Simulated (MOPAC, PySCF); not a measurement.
CH$_{5}$B$_{3}$, SMILES `BB1BC1`, neutral singlet in the gas phase. 

Cartesian coordinates (Å):
SMILES: BB1BC1
```xyz
9

B      1.7839    -0.2155    -0.0969
B      0.1805    -0.4364    -0.0395
B     -1.2995    -0.7493    -0.3289
C     -1.0367     0.6307     0.1936
H      2.5201    -0.8217     0.6187
H      2.2832     0.5387    -0.8752
H     -2.2845    -1.3914    -0.2775
H     -1.8004     1.0122     0.8618
H     -0.3467     1.4326    -0.0561
```
Charge 0, multiplicity 1.

All levels are single points at this geometry (CAM-B3LYP-D3(BJ)/def2-TZVP); Pople sets use spherical d functions. Orbital energies aren't observables, and empty levels follow the basis.

B3LYP/6-31G* in PySCF gives HOMO (eV) = -6.83.

Task: Estimate the HOMO (eV) from each of these levels: CAM-B3LYP-D3(BJ)/def2-TZVP in PySCF; PBE-D3(BJ)/def2-TZVP in PySCF; BP86/6-31G* in PySCF; HF/STO-3G in PySCF; AM1 in MOPAC.

Result: 
```tsv
level	HOMO (eV)
CAM-B3LYP-D3(BJ)/def2-TZVP in PySCF	-8.69
PBE-D3(BJ)/def2-TZVP in PySCF	-6.20
BP86/6-31G* in PySCF	-5.98
HF/STO-3G in PySCF	-8.26
AM1 in MOPAC	-9.26
```
